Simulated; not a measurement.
The crystal is Sb (honeycomb monolayer).

The cell holds 2 atoms: 2 Sb. Cell: a = 4.013 Å, b = 4.013 Å, c = 26.500 Å, α = 90.0°, β = 90.0°, γ = 120.0°. Vacuum lies along c.

```xyz
2
Lattice="4.0132 0.0000 0.0000 -2.0066 3.4756 0.0000 0.0000 0.0000 26.5000" Properties=species:S:1:pos:R:3
Sb    0.0000    2.3170   14.0703
Sb    2.0066    1.1585   12.4297
```

The structure was relaxed with PBEsol-D3(BJ). The runs that relaxed it are not among those shown. Spin-orbit coupling is left out unless a run names it.

Gaps computed with an electronic-structure code without a self-energy: PBEsol 1.07 eV and HSE06 1.70 eV.

What gap should G0W0 on PBEsol give (6×6×1 mesh, 545 empty bands, screening to 75 eV, PAW set soft_1 files)?

About 1.79 eV: on its mesh the run moves the gap from 1.08 eV by +0.72 eV. Among the scalar-relativistic levels given, HSE06 is nearest (−0.09 eV). Bands and cutoff are finite, so the gap is not at the basis limit. The miss can reach some tenths of an eV and take either sign; the mesh is an error of its own. The mesh in the plane is coarse for a sheet; gap and any exciton binding can still move on denser ones. The many-body steps are scalar-relativistic: spin-orbit coupling is not in them.

Measured cost of this study's runs, whether or not they are used above (Sb, 2 atoms, cutoff 420 eV), all on 8 threads of Arm Neoverse V2, shared host:

| run | level | k-mesh | empty bands | screening cutoff | frequencies | wall time |
| --- | --- | --- | --- | --- | --- | --- |
| SCF and bands | PBEsol | 6×6×1 | – | – | – | 1.3 s |
| G0W0 | PBEsol | 6×6×1 | 545 | 75 eV | contour deformation | 92 s |
| SCF and bands | HSE06 | 3×3×1 | – | – | – | 11 s |

[Paths, hosts, dates, memory and timing lines, banners, echoed tables and standing remarks are left out of the program output.]

[Logs are printed without paths, hosts, clocks, repeated set-up lines and the standing remarks that a program may print on its own settings, such as how far it seeks lower states.]

[Runs of the session that timed out or met a known fault of the program may be left out.]

[Cells called generated may have been cut or substituted from an entry of the Crystallography Open Database or the Materials Project.]

[Hosts, paths, dates, database ids (printed as entryN), source tags and the programs' standing remarks are cut or masked in the printed files.]
